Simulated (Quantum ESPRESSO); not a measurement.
```
CELL_PARAMETERS angstrom
      4.12615     0.00000     0.00000
     -2.06307     3.57335     0.00000
      0.00000     0.00000     7.51387
ATOMIC_POSITIONS crystal
  Ca 0.66667 0.33333 0.67135
  Sr 0.33333 0.66667 0.32101
  H  0.00000 0.00000 0.50237
  H  0.66667 0.33333 0.36888
  H  0.33333 0.66667 0.64785
  I  0.00000 0.00000 0.98854
```
The cell was made here from a computed Materials Project entry: one of 2 Sr replaced by Ca, cell and atoms relaxed (PBE without dispersion, pw.x of a modified build of Quantum ESPRESSO, symmetry kept). The parent is Sr2H3I in P-3m1; whether this form has been observed was not checked. The swapped cell is a model, not a known phase. Stability against distortions was not tested.

A lattice sum over point charges, one formal value an element (Sr +2, H -1, I -1, Ca +2), with no Sternheimer factor, costs far less than a self-consistent run. Taken along the main axis of each site's self-consistent tensor, it gives:

```json
[
 {"site": "Ca (atom 1)", "V along that axis, point charges (a.u.)": "0.007"},
 {"site": "Sr (atom 2)", "V along that axis, point charges (a.u.)": "0.006"},
 {"site": "I (atom 6)", "V along that axis, point charges (a.u.)": "0.011"}
]
```

Problem. How do the values of the PAW reconstruction of the field gradient on a scalar-relativistic PBE ground state (Quantum ESPRESSO, JTH datasets) compare?

Solution. 
```
site  Vzz, PAW (a.u.)  PAW over point charges
----  ---------------  ----------------------
Ca              0.081                      11
Sr              0.314                      53
I               1.389                     130
```
  Cores are frozen. Ca, Sr, I had no test against all-electron runs. Spin–orbit coupling is left out, a limit on I.
